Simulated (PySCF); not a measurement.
Gas-phase reaction: WO2F2 + 2 F2O ⇌ WF6 + 2 O2

Computed with PySCF (xtb for GFN2) and rigid-rotor harmonic-oscillator thermochemistry at 1 bar. † marks an energy on the PBE0/def2-TZVP geometry and frequencies; other levels use their own. MP2 freezes the core. Open shells (unrestricted): O2 (multiplicity 3); the rest are closed-shell singlets. GFN2 has no spin-polarisation term. B3LYP is the form with VWN-RPA correlation. W: scalar-relativistic def2 core potential, no spin-orbit coupling. WO2F2: computed as isolated molecules; such fragments, hydroxides, amides, oligomers or adducts are transient or little studied in the gas. MP2 isn't extrapolated to the basis-set limit; its ΔH°(298 K) is -857.5 kJ in def2-SVP and -786.6 kJ in def2-TZVPP. The harmonic model lacks anharmonicity and excited electronic states, which grow with temperature; levels with a mode under 35 cm⁻¹ are left out. Warning, point group unlike the PBE0 one: WO2F2 (GFN2-xTB).

```json
[
 {"level": "B3LYP/def2-TZVP†", "ΔE electronic, kJ": "-835", "ΔH°(298 K), kJ": "-833", "ΔS°(298 K), J/K": "-51", "ΔG°(2000 K), kJ": "-754"},
 {"level": "BLYP/def2-TZVP†", "ΔE electronic, kJ": "-778", "ΔH°(298 K), kJ": "-775", "ΔS°(298 K), J/K": "-51", "ΔG°(2000 K), kJ": "-696"},
 {"level": "GFN2-xTB", "ΔE electronic, kJ": "-825", "ΔH°(298 K), kJ": "-822", "ΔS°(298 K), J/K": "-44", "ΔG°(2000 K), kJ": "-758"},
 {"level": "HF/def2-TZVP†", "ΔE electronic, kJ": "-1111", "ΔH°(298 K), kJ": "-1108", "ΔS°(298 K), J/K": "-51", "ΔG°(2000 K), kJ": "-1030"},
 {"level": "MP2/def2-TZVPP†", "ΔE electronic, kJ": "-789", "ΔH°(298 K), kJ": "-787", "ΔS°(298 K), J/K": "-51", "ΔG°(2000 K), kJ": "-708"},
 {"level": "PBE/def2-TZVP†", "ΔE electronic, kJ": "-778", "ΔH°(298 K), kJ": "-775", "ΔS°(298 K), J/K": "-51", "ΔG°(2000 K), kJ": "-697"},
 {"level": "PBE0/def2-QZVP†", "ΔE electronic, kJ": "-855", "ΔH°(298 K), kJ": "-853", "ΔS°(298 K), J/K": "-51", "ΔG°(2000 K), kJ": "-774"},
 {"level": "PBE0/def2-TZVP", "ΔE electronic, kJ": "-849", "ΔH°(298 K), kJ": "-846", "ΔS°(298 K), J/K": "-51", "ΔG°(2000 K), kJ": "-768"},
 {"level": "ωB97M-V/def2-TZVP†", "ΔE electronic, kJ": "-837", "ΔH°(298 K), kJ": "-835", "ΔS°(298 K), J/K": "-51", "ΔG°(2000 K), kJ": "-756"}
]
```
ΔH° is lowest at HF/def2-TZVP† and highest at BLYP/def2-TZVP†. No reference value is set beside these.
